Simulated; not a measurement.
# What CaSiSe3 (built on the sites of a database entry of CaSiO3) distorts into, part 2 of 3

Which phase does CaSiSe3 (built on the sites of a database entry of CaSiO3) fall into along its unstable mode, and how much energy does it gain?

DFT PBEsol, scalar-relativistic, plane waves, PAW.

So far, highest frequency on the path or at a solved wavevector (cm⁻¹): step 2 (response at finite wavevector) 325. Also lowest frequency on the path (cm⁻¹): step 2 -103.

The structure was built from a prototype and need not be the compound's stable phase.

## 6. Relaxing from the distorted cell

Starting from the lowest point found, all atoms and the cell are let go, so that strain and other modes of the same symmetry can join in.

The input, input.yaml:

```yaml
crystal:
  lattice:
    - [4.8490180453, 0.0, 0.0]
    - [0.0, 4.8490180453, 0.0]
    - [0.0, 0.0, 4.8490180453]
  atoms:
    - { symbol: Ca, position: [0.5, 0.4597927347, 0.4597927347] }
    - { symbol: Si, position: [0.0, -0.0656211317, -0.0656211317] }
    - { symbol: Se, position: [0.0, 0.4853096685, 0.0292164619] }
    - { symbol: Se, position: [0.0, 0.0292164619, 0.4853096685] }
    - { symbol: Se, position: [0.5, 0.0292164619, 0.0292164619] }
kpoints:
  mp_grid: { grid: [8, 8, 8] }
hamiltonian:
  xc: pbesol
scf:
  occupations: { method: methfessel_paxton, width: 0.2 }
output:
  forces: true
  stress: true
  eigenvalues: true
relax:
  adjacent_minimum: "off"
  f_tol: 0.002
  max_steps: 120
  cell: { stress_tol: 0.03 }
```

Launch:

```sh
> dft run input.yaml --threads 8 --pin off --max-ram 14336MiB --backend cpu --events-out ev --progress --plain --runs-dir out
```

Numbers of over 12 decimals in the logs are rounded to 6 here.

Log:

```text
[...]
Crystal: 5 atoms, lattice volume = 114.015 Å³
Basis set: ecut = 420 eV, 2205 PW (Γ), exchange–correlation on 72×72×72 points (8 copies of the dense FFT grid, shifted against one another)
Bands: 38, of which v1, the nominal top of the filled ones, is band 31 counted from 1 (30 counted from 0)
Symmetry: 4 space group operations
[...]
k-points: 105 of 512 (time reversal used)
[...]
SCF iter   1: F=—  HF=-18691.114028 eV  |F-HF|=—  |Δ(HF+E_count)|=         —  Δρ=3.57e-3  dr2=2.78e-2  ethr=1.77e-3  ⟨swp⟩=7.3  Hψ=17679  notcnv=0
[...]
SCF iter   8: F=-18691.105817 eV  HF=-18691.105817 eV  |F-HF|=2.50e-9  |Δ(HF+E_count)|=   1.63e-9  S|Δr|=    0.00e0  Δρ=2.49e-6  dr2=1.40e-8  ethr=1.61e-10  ⟨swp⟩=8.6  Hψ=17875  notcnv=0
SCF 1 converged in 8 iterations: F = -18691.105817 eV  dr2 = 1.40e-8
[...]
relax step   1: F+E_penalty+E_count = -18691.10581719 eV  Δ(F+E_penalty+E_count) = +0.000e0 eV  max|allowed force component| = 4.121e-1 eV/Å  Δτ_max = 0.0000 Å  P = +1.905 GPa  Ω = 114.015 Å³  (8 SCF iters, dr2 threshold 1.00e-7 eV, accepted)
Crystal: 5 atoms, lattice volume = 119.107 Å³
Basis set: ecut = 420 eV, 2339 PW (Γ), exchange–correlation on 72×72×72 points (8 copies of the dense FFT grid, shifted against one another)
[...]
SCF iter   7: F=-18691.251300 eV  HF=-18691.251300 eV  |F-HF|=1.32e-8  |Δ(HF+E_count)|=   7.81e-7  S|Δr|=    0.00e0  Δρ=8.09e-6  dr2=7.03e-8  ethr=8.06e-10  ⟨swp⟩=7.1  Hψ=18711  notcnv=0
SCF 2 converged in 7 iterations: F = -18691.251300 eV  dr2 = 7.03e-8
[...]
relax step   2: F+E_penalty+E_count = -18691.25130035 eV  Δ(F+E_penalty+E_count) = -1.455e-1 eV  max|allowed force component| = 1.491e-1 eV/Å  Δτ_max = 0.1061 Å  P = -0.081 GPa  Ω = 119.107 Å³  energy of the carried Pulay correction = -4.450e-4 eV  (7 SCF iters, dr2 threshold 5.00e-7 eV, accepted)
Crystal: 5 atoms, lattice volume = 120.801 Å³
Basis set: ecut = 420 eV, 2377 PW (Γ), exchange–correlation on 72×72×72 points (8 copies of the dense FFT grid, shifted against one another)
[...]
SCF iter   7: F=-18691.344938 eV  HF=-18691.344939 eV  |F-HF|=1.62e-7  |Δ(HF+E_count)|=   2.96e-7  S|Δr|=    0.00e0  Δρ=8.43e-6  dr2=1.59e-7  ethr=8.06e-10  ⟨swp⟩=7.9  Hψ=21720  notcnv=0
SCF 3 converged in 7 iterations: F = -18691.344938 eV  dr2 = 1.59e-7
relax step   3: F+E_penalty+E_count = -18691.34493843 eV  Δ(F+E_penalty+E_count) = -9.364e-2 eV  max|allowed force component| = 5.084e-1 eV/Å  Δτ_max = 0.1039 Å  P = +0.098 GPa  Ω = 120.801 Å³  energy of the carried Pulay correction = -5.887e-4 eV  (7 SCF iters, dr2 threshold 5.00e-7 eV, accepted)
[... from here on, the SCF cycles and remarks between the steps are left out ...]
relax step   4: F+E_penalty+E_count = -18691.56109426 eV  Δ(F+E_penalty+E_count) = -2.162e-1 eV  max|allowed force component| = 4.082e-1 eV/Å  Δτ_max = 0.1308 Å  P = -0.117 GPa  Ω = 124.716 Å³  energy of the carried Pulay correction = -9.132e-4 eV  (7 SCF iters, dr2 threshold 5.00e-7 eV, accepted)
relax step   5: F+E_penalty+E_count = -18691.73656443 eV  Δ(F+E_penalty+E_count) = -1.755e-1 eV  max|allowed force component| = 2.583e-1 eV/Å  Δτ_max = 0.1033 Å  P = +0.063 GPa  Ω = 126.779 Å³  energy of the carried Pulay correction = -1.080e-3 eV  (7 SCF iters, dr2 threshold 5.00e-7 eV, accepted)
relax step   6: F+E_penalty+E_count = -18691.86958302 eV  Δ(F+E_penalty+E_count) = -1.330e-1 eV  max|allowed force component| = 2.489e-1 eV/Å  Δτ_max = 0.0785 Å  P = +0.453 GPa  Ω = 127.546 Å³  energy of the carried Pulay correction = -1.141e-3 eV  (9 SCF iters, dr2 threshold 5.00e-7 eV, accepted)
relax step   7: F+E_penalty+E_count = -18691.89548009 eV  Δ(F+E_penalty+E_count) = -2.590e-2 eV  max|allowed force component| = 4.458e-1 eV/Å  Δτ_max = 0.0420 Å  P = +0.706 GPa  Ω = 126.848 Å³  energy of the carried Pulay correction = -1.085e-3 eV  (9 SCF iters, dr2 threshold 5.00e-7 eV, accepted)
relax step   8: F+E_penalty+E_count = -18691.93099108 eV  Δ(F+E_penalty+E_count) = -3.551e-2 eV  max|allowed force component| = 2.592e-1 eV/Å  Δτ_max = 0.0455 Å  P = -0.152 GPa  Ω = 128.564 Å³  energy of the carried Pulay correction = -1.222e-3 eV  (9 SCF iters, dr2 threshold 5.00e-7 eV, accepted)
relax step   9: F+E_penalty+E_count = -18691.93930069 eV  Δ(F+E_penalty+E_count) = -8.310e-3 eV  max|allowed force component| = 5.494e-2 eV/Å  Δτ_max = 0.0215 Å  P = +0.298 GPa  Ω = 128.523 Å³  energy of the carried Pulay correction = -1.219e-3 eV  (8 SCF iters, dr2 threshold 5.00e-7 eV, accepted)
relax step  10: F+E_penalty+E_count = -18691.93984103 eV  Δ(F+E_penalty+E_count) = -5.403e-4 eV  max|allowed force component| = 1.224e-2 eV/Å  Δτ_max = 0.0105 Å  P = -0.117 GPa  Ω = 129.762 Å³  energy of the carried Pulay correction = -1.316e-3 eV  (7 SCF iters, dr2 threshold 4.02e-7 eV, accepted)
relax step  11: F+E_penalty+E_count = -18691.94012913 eV  Δ(F+E_penalty+E_count) = -2.881e-4 eV  max|allowed force component| = 5.237e-3 eV/Å  Δτ_max = 0.0037 Å  P = -0.015 GPa  Ω = 129.323 Å³  energy of the carried Pulay correction = -1.282e-3 eV  (7 SCF iters, dr2 threshold 8.26e-8 eV, accepted)
relax step  12: F+E_penalty+E_count = -18691.94013513 eV  Δ(F+E_penalty+E_count) = -5.999e-6 eV  max|allowed force component| = 1.602e-3 eV/Å  Δτ_max = 0.0007 Å  P = +0.007 GPa  Ω = 129.328 Å³  energy of the carried Pulay correction = -1.282e-3 eV  (7 SCF iters, dr2 threshold 1.71e-9 eV, accepted)
relax step  13: F+E_penalty+E_count = -18692.03590819 eV  Δ(F+E_penalty+E_count) = -9.577e-2 eV  max|allowed force component| = 2.967e-3 eV/Å  Δτ_max = 0.0000 Å  P = +0.923 GPa  Ω = 129.328 Å³  stress off target by 2.38e0 GPa  SCF on the basis re-selected at this cell (its energy is not comparable with the rows above)  (12 SCF iters)
relax step  14: F+E_penalty+E_count = -18692.09280876 eV  Δ(F+E_penalty+E_count) = -5.690e-2 eV  max|allowed force component| = 9.734e-2 eV/Å  Δτ_max = 0.0810 Å  P = +0.423 GPa  Ω = 134.243 Å³  energy of the carried Pulay correction = -4.368e-4 eV  (7 SCF iters, dr2 threshold 5.00e-7 eV, accepted)
relax step  15: F+E_penalty+E_count = -18692.12712870 eV  Δ(F+E_penalty+E_count) = -3.432e-2 eV  max|allowed force component| = 6.900e-2 eV/Å  Δτ_max = 0.0535 Å  P = +0.285 GPa  Ω = 138.015 Å³  energy of the carried Pulay correction = -8.371e-4 eV  (7 SCF iters, dr2 threshold 5.00e-7 eV, accepted)
relax step  16: F+E_penalty+E_count = -18692.14297171 eV  Δ(F+E_penalty+E_count) = -1.584e-2 eV  max|allowed force component| = 1.050e-1 eV/Å  Δτ_max = 0.0337 Å  P = -0.029 GPa  Ω = 141.421 Å³  energy of the carried Pulay correction = -1.249e-3 eV  (7 SCF iters, dr2 threshold 5.00e-7 eV, accepted)
relax step  17: F+E_penalty+E_count = -18692.14486872 eV  Δ(F+E_penalty+E_count) = -1.897e-3 eV  max|allowed force component| = 4.780e-2 eV/Å  Δτ_max = 0.0058 Å  P = -0.010 GPa  Ω = 141.765 Å³  energy of the carried Pulay correction = -1.296e-3 eV  (5 SCF iters, dr2 threshold 5.00e-7 eV, accepted)
relax step  18: F+E_penalty+E_count = -18692.14572806 eV  Δ(F+E_penalty+E_count) = -8.593e-4 eV  max|allowed force component| = 5.475e-2 eV/Å  Δτ_max = 0.0126 Å  P = +0.056 GPa  Ω = 141.516 Å³  energy of the carried Pulay correction = -1.262e-3 eV  (6 SCF iters, dr2 threshold 1.43e-7 eV, accepted)
relax step  19: F+E_penalty+E_count = -18692.14633093 eV  Δ(F+E_penalty+E_count) = -6.029e-4 eV  max|allowed force component| = 1.342e-2 eV/Å  Δτ_max = 0.0114 Å  P = -0.025 GPa  Ω = 141.254 Å³  energy of the carried Pulay correction = -1.229e-3 eV  (6 SCF iters, dr2 threshold 1.87e-7 eV, accepted)
relax step  20: F+E_penalty+E_count = -18692.14658307 eV  Δ(F+E_penalty+E_count) = -2.521e-4 eV  max|allowed force component| = 5.650e-3 eV/Å  Δτ_max = 0.0118 Å  P = +0.015 GPa  Ω = 141.102 Å³  energy of the carried Pulay correction = -1.210e-3 eV  (8 SCF iters, dr2 threshold 1.13e-8 eV, accepted)
relax step  21: F+E_penalty+E_count = -18692.14661592 eV  Δ(F+E_penalty+E_count) = -3.285e-5 eV  max|allowed force component| = 9.516e-4 eV/Å  Δτ_max = 0.0052 Å  P = -0.006 GPa  Ω = 141.136 Å³  energy of the carried Pulay correction = -1.215e-3 eV  (8 SCF iters, dr2 threshold 2.55e-9 eV, accepted)
relax step  22: F+E_penalty+E_count = -18692.14946579 eV  Δ(F+E_penalty+E_count) = -2.850e-3 eV  max|allowed force component| = 9.231e-4 eV/Å  Δτ_max = 0.0000 Å  P = +0.014 GPa  Ω = 141.136 Å³  stress off target by 7.07e-2 GPa  SCF on the basis re-selected at this cell (its energy is not comparable with the rows above)  (9 SCF iters)
relax step  23: F+E_penalty+E_count = -18692.14970596 eV  Δ(F+E_penalty+E_count) = -2.402e-4 eV  max|allowed force component| = 9.878e-3 eV/Å  Δτ_max = 0.0097 Å  P = +0.010 GPa  Ω = 141.397 Å³  energy of the carried Pulay correction = -1.871e-5 eV  (7 SCF iters, dr2 threshold 1.25e-8 eV, accepted)
relax step  24: F+E_penalty+E_count = -18692.14725210 eV  Δ(F+E_penalty+E_count) = +2.454e-3 eV  max|allowed force component| = 1.875e-1 eV/Å  Δτ_max = 0.0122 Å  P = +0.029 GPa  Ω = 141.584 Å³  energy of the carried Pulay correction = -3.221e-5 eV  (7 SCF iters, dr2 threshold 6.10e-9 eV, rejected (line search))
relax step  25: F+E_penalty+E_count = -18692.14973922 eV  Δ(F+E_penalty+E_count) = -3.327e-5 eV  max|allowed force component| = 3.213e-3 eV/Å  Δτ_max = 0.0017 Å  P = +0.003 GPa  Ω = 141.531 Å³  energy of the carried Pulay correction = -2.842e-5 eV  (10 SCF iters, accepted)
relax step  26: F+E_penalty+E_count = -18692.14975167 eV  Δ(F+E_penalty+E_count) = -1.244e-5 eV  max|allowed force component| = 1.153e-3 eV/Å  Δτ_max = 0.0029 Å  P = +0.002 GPa  Ω = 141.668 Å³  energy of the carried Pulay correction = -3.843e-5 eV  (7 SCF iters, dr2 threshold 6.45e-10 eV, accepted)
relax step  27: F+E_penalty+E_count = -18692.14974503 eV  Δ(F+E_penalty+E_count) = +6.631e-6 eV  max|allowed force component| = 4.534e-3 eV/Å  Δτ_max = 0.0023 Å  P = -0.015 GPa  Ω = 141.701 Å³  energy of the carried Pulay correction = -4.083e-5 eV  (9 SCF iters, rejected (line search))
relax step  28: F+E_penalty+E_count = -18692.14975276 eV  Δ(F+E_penalty+E_count) = -1.090e-6 eV  max|allowed force component| = 3.668e-4 eV/Å  Δτ_max = 0.0012 Å  P = -0.001 GPa  Ω = 141.671 Å³  energy of the carried Pulay correction = -3.862e-5 eV  (8 SCF iters, accepted)
[...]
SCF iter   8: F=-18692.149792 eV  HF=-18692.149792 eV  |F-HF|=7.28e-12  |Δ(HF+E_count)|=  5.09e-10  S|Δr|=    0.00e0  Δρ=5.16e-8  dr2=5.89e-12  ethr=1.00e-12  ⟨swp⟩=4.6  Hψ=19923  notcnv=0
SCF 29 converged in 8 iterations: F = -18692.149792 eV  dr2 = 5.89e-12
relax step  29: F+E_penalty+E_count = -18692.14979224 eV  Δ(F+E_penalty+E_count) = -3.948e-5 eV  max|allowed force component| = 3.688e-4 eV/Å  Δτ_max = 0.0000 Å  P = -0.001 GPa  Ω = 141.671 Å³  stress off target by 1.69e-3 GPa  SCF on the basis re-selected at this cell (its energy is not comparable with the rows above)  (8 SCF iters)
[...]
SCF converged after 8 iterations
[...]
Free energy (F): -18692.149792 eV
[...]
Internal energy: -18692.152610 eV  (E = F + TS)
E sigma→0 (E₀):  -18692.150497 eV
Entropy (-TS):   0.002818 eV (0.564 meV/atom)
Fermi energy:    5.660076 eV
Step filling:    the computed levels leave a gap of 0.2331 eV = 1.2 smearing widths at the electron count; against every level under it full and every level over it empty, smearing changes F+E_penalty+E_count by +0.607 meV and its σ→0 estimate by -0.097 meV
[...]
--- Forces (eV/Å), atoms counted from 1 ---
  atom   1  Ca     0.00000000     0.00002383     0.00002383
  atom   2  Si     0.00000000     0.00009847     0.00009847
  atom   3  Se     0.00000000     0.00003265     0.00021476
  atom   4  Se     0.00000000     0.00021476     0.00003265
  atom   5  Se    -0.00000000    -0.00036862    -0.00036862
  max |Σ_I F_I| component: 1.09e-6 eV/Å
--- Stress (GPa, compression-positive) ---
       -0.001695       0.000000       0.000000
        0.000000      -0.001048      -0.000244
        0.000000      -0.000244      -0.001048
  P = ⅓ Tr σ = -0.0013 GPa (-0.013 kbar)
--- Band table (eV; the first three rows and the last of 105) ---
  k-point 0: bands = [... 27 lower, 4.9129, 5.1310, 5.3364, 5.7157, 5.9488, 7.4528, 8.0430, 8.7625, ... 3 higher]
  k-point 1: bands = [... 27 lower, 4.7725, 5.1009, 5.3276, 5.5497, 6.1830, 7.5916, 8.2318, 8.8686, ... 3 higher]
  k-point 2: bands = [... 27 lower, 4.4104, 5.0203, 5.3172, 5.4063, 6.4528, 7.9231, 8.5923, 9.1095, ... 3 higher]
  k-point 104: bands = [... 27 lower, 4.1551, 4.6471, 4.7544, 5.1225, 6.8897, 8.0301, 8.6649, 9.2009, ... 3 higher]
--- Relaxed structure (26 steps of the walk, 24 accepted, 3 SCFs on fresh bases) ---
  F+E_penalty+E_count = -18692.14979224 eV   max|allowed force component| = 3.688e-4 eV/Å   (the final SCF, on the basis selected at the relaxed cell)
  cell:  # Å, volume = 141.6711 Å³
    - [3.843297, 0, 0]
    - [0, 6.162535, 1.055916]
    - [0, 1.055916, 6.162535]
  atoms:
    - { symbol: Ca, position: [0.5, 0.393937, 0.393937] }
    - { symbol: Si, position: [0, -0.084813, -0.084813] }
    - { symbol: Se, position: [0, 0.536086, 0.038101] }
    - { symbol: Se, position: [0, 0.038101, 0.536086] }
    - { symbol: Se, position: [0.5, 0.054603, 0.054603] }
```

The job ended after 1.7 min (8 threads of Intel Xeon 6975P-C (Granite Rapids), shared host; peak memory 0.93 GiB; 13 min of CPU time).

The steps of the relaxation (22 of 29):

```tsv
step	energy less that of the first step (eV)	largest force component (eV/Å)	pressure (GPa)	volume (Å³)
1	0.0000	0.4121	1.91	114.01
2	-0.1455	0.1491	-0.08	119.11
4	-0.4553	0.4082	-0.12	124.72
5	-0.6307	0.2583	0.06	126.78
6	-0.7638	0.2489	0.45	127.55
8	-0.8252	0.2592	-0.15	128.56
9	-0.8335	0.0549	0.30	128.52
10	-0.8340	0.0122	-0.12	129.76
12	-0.8343	0.0016	0.01	129.33
13*	-0.9301	0.0030	0.92	129.33
14	-0.9870	0.0973	0.42	134.24
16	-1.0372	0.1050	-0.03	141.42
17	-1.0391	0.0478	-0.01	141.77
18	-1.0399	0.0548	0.06	141.52
20	-1.0408	0.0056	0.01	141.10
21	-1.0408	0.0010	-0.01	141.14
22*	-1.0436	0.0009	0.01	141.14
24	-1.0414	0.1875	0.03	141.58
25	-1.0439	0.0032	0.00	141.53
26	-1.0439	0.0012	0.00	141.67
28	-1.0439	0.0004	0.00	141.67
29*	-1.0440	0.0004	0.00	141.67
```

Relaxation steps marked * repeat the geometry before them on a plane-wave basis chosen anew for their cell, so energy and pressure can jump there. Other such steps can lie between the rows shown. Relaxation steps 24, 27 were tried and not accepted.

The run keeps the 4 symmetry operations that it works with, so distortions that break them were not tested.

```tsv
cell as run	before	after	change
a (Å)	4.849	3.843	-20.7 %
b (Å)	4.849	6.252	+28.9 %
c (Å)	4.849	6.252	+28.9 %
α (°)	90.00	70.55	-21.6 %
volume (Å³/atom)	22.80	28.33	+24.3 %
```

The atoms that moved most (Å, as changes of fractional coordinates times the final cell):

```tsv
atom	dx	dy	dz	length
Ca1	0.000	-0.475	-0.475	0.672
Se4	0.000	0.108	0.322	0.340
Se3	0.000	0.322	0.108	0.340
Se5	0.000	0.183	0.183	0.259
Si2	0.000	-0.139	-0.139	0.196
```

Final coordinates:

```xyz
5
Lattice="3.8433 0.0000 0.0000 0.0000 6.1625 1.0559 0.0000 1.0559 6.1625" Properties=species:S:1:pos:R:3 pbc="T T T"
Ca    1.9216    2.8436    2.8436
Si    0.0000   -0.6122   -0.6122
Se    0.0000    3.3439    0.8009
Se    0.0000    0.8009    3.3439
Se    1.9216    0.3942    0.3942
```

This step gave:

```yaml
pressure: -0.001264 GPa
volume_per_atom: 28.33 Å³
```

The distorted start has space group Amm2; the relaxation ends in Amm2.

## 7. The new phase in its own primitive cell

The relaxed structure is symmetrised, reduced to its primitive cell and relaxed tightly, as its phonons need.

The input, input.yaml:

```yaml
crystal:
  lattice:
    - [3.8432965563, 0.0, 0.0]
    - [0.0, 3.6109245552, 5.1042158304]
    - [0.0, -3.6109245552, 5.1042158304]
  atoms:
    - { symbol: Ca, position: [0.5, 0.3939365044, 0.3939365044] }
    - { symbol: Si, position: [0.0, 0.9151868587, 0.9151868587] }
    - { symbol: Se, position: [0.0, 0.5360861125, 0.0381014736] }
    - { symbol: Se, position: [0.0, 0.0381014736, 0.5360861125] }
    - { symbol: Se, position: [0.5, 0.054603246, 0.054603246] }
kpoints:
  mp_grid: { grid: [10, 6, 6] }
hamiltonian:
  xc: pbesol
scf:
  occupations: { method: methfessel_paxton, width: 0.2 }
output:
  forces: true
  stress: true
  eigenvalues: true
relax:
  adjacent_minimum: "off"
  f_tol: 0.001
  max_steps: 60
  cell: { stress_tol: 0.01 }
```

Log:

```text
[...]
Crystal: 5 atoms, lattice volume = 141.671 Å³
Basis set: ecut = 420 eV, 2773 PW (Γ), exchange–correlation on 54×90×90 points (8 copies of the dense FFT grid, shifted against one another)
Bands: 38, of which v1, the nominal top of the filled ones, is band 31 counted from 1 (30 counted from 0)
Symmetry: 4 space group operations
[...]
k-points: 78 of 360 (time reversal used)
[...]
cell:  # Å, volume = 141.6718 Å³
    - [3.842261, 0.0, 0.0]
    - [0.0, 3.611195, 5.105236]
    - [0.0, -3.611195, 5.105236]
  atoms:
    - { symbol: Ca, position: [0.5, 0.393944, 0.393944] }
    - { symbol: Si, position: [0, 0.915179, 0.915179] }
    - { symbol: Se, position: [0, 0.536127, 0.038060] }
    - { symbol: Se, position: [0, 0.038060, 0.536127] }
    - { symbol: Se, position: [0.5, 0.054603, 0.054603] }
[key lines of the parts left out:]
SCF converged after 7 iterations
Free energy (F): -18692.149893 eV
Fermi energy:    5.673406 eV
P = ⅓ Tr σ = 0.0005 GPa (0.005 kbar)
```

Elapsed: 11 s, on 8 threads; peak memory 0.81 GiB; 77 s of CPU time.

Little changed from the start: no atom moved by 0.005 Å and no cell edge by 0.1 %.

This step gave:

```yaml
pressure: 5.45e-4 GPa
```

The largest force component left is 0.45 meV/Å and the pressure is 0.001 GPa, within the tolerances set. The cell now holds 28.33 Å³/atom.

(Continued in part 3 of 3.)

[Logs are printed without paths, hosts, clocks, repeated set-up lines and the standing remarks that a program may print on its own settings, such as how far it seeks lower states.]

[Hosts, paths, dates, database ids (printed as entryN), source tags and the programs' standing remarks are cut or masked in the printed files.]
